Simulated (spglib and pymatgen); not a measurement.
Space group P-62m (No. 189); a = 7.444 Å, b = 7.444 Å, c = 3.757 Å, α = 90.00°, β = 90.00°, γ = 120.00°

| atom | site | symmetry | x | y | z |
|---|---|---|---|---|---|
| Y | 3g | m2m | 0.4108 | 0.4108 | 0.5000 |
| In | 3f | m2m | 0.0000 | 0.2541 | 0.0000 |
| Ni | 1b | -62m | 0.0000 | 0.0000 | 0.5000 |
| Ni | 2c | -6.. | 0.3333 | 0.6667 | 0.0000 |

Q: Which reflections appear in the electron diffraction pattern down [100]?

A: one of each Friedel pair, out to 0.80 1/Å (kinematic intensities, thin crystal, no double diffraction; above 0.5 % of the strongest):

```tsv
hkl	g (1/Å)	d (Å)	I (%)
001	0.266	3.757	2.3
020	0.310	3.223	2.4
021	0.409	2.446	43
0 2 -1	0.409	2.446	43
030	0.465	2.149	38
002	0.532	1.879	100
031	0.536	1.865	1.0
0 3 -1	0.536	1.865	1.0
040	0.620	1.612	11
041	0.675	1.481	4.4
0 4 -1	0.675	1.481	4.4
032	0.707	1.414	17
0 3 -2	0.707	1.414	17
050	0.776	1.289	8.2
003	0.798	1.252	1.2
```

Coordinates from mp-672299 of the Materials Project (computed, not measured). (spglib and pymatgen; tolerance 0.01 Å.)
